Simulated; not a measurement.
Input file for the program: R-CAM-B3LYP/def2-TZVPP on C3H9N (SMILES CN(C)C).

Input for the program:
```yaml
crystal:
  periodic: [false, false, false]
  atoms:
    - {symbol: C, position_ang: [-0.65353468, -1.22221753, 0.01706517]}
    - {symbol: N, position_ang: [0.15792665, -0.09447205, 0.43343443]}
    - {symbol: C, position_ang: [-0.62356783, 1.12447922, 0.51751856]}
    - {symbol: C, position_ang: [1.31901027, 0.07266261, -0.41955760]}
    - {symbol: H, position_ang: [-1.48394165, -1.35783817, 0.71174557]}
    - {symbol: H, position_ang: [-1.07398909, -1.09558572, -0.99749655]}
    - {symbol: H, position_ang: [-0.05270246, -2.13300398, 0.02187988]}
    - {symbol: H, position_ang: [-1.04176303, 1.43292317, -0.45825480]}
    - {symbol: H, position_ang: [-0.00064663, 1.93914664, 0.89014111]}
    - {symbol: H, position_ang: [-1.45395462, 0.98528314, 1.21151693]}
    - {symbol: H, position_ang: [1.93945676, 0.88851848, -0.04540748]}
    - {symbol: H, position_ang: [1.05089476, 0.30022004, -1.46764713]}
    - {symbol: H, position_ang: [1.91681154, -0.84011583, -0.41493806]}
basis:
  gaussian:
    orbitals: def2-TZVPP
hamiltonian:
  xc: {name: CAM-B3LYP}
scf: {lower_state_search: off}
```

Task: Give the final energy of this run.

Result: -174.4412 hartree.

Task: How many basis functions does it have, and what does it roughly cost on one machine?

Result: 250 functions; around 6 core-seconds (rough).
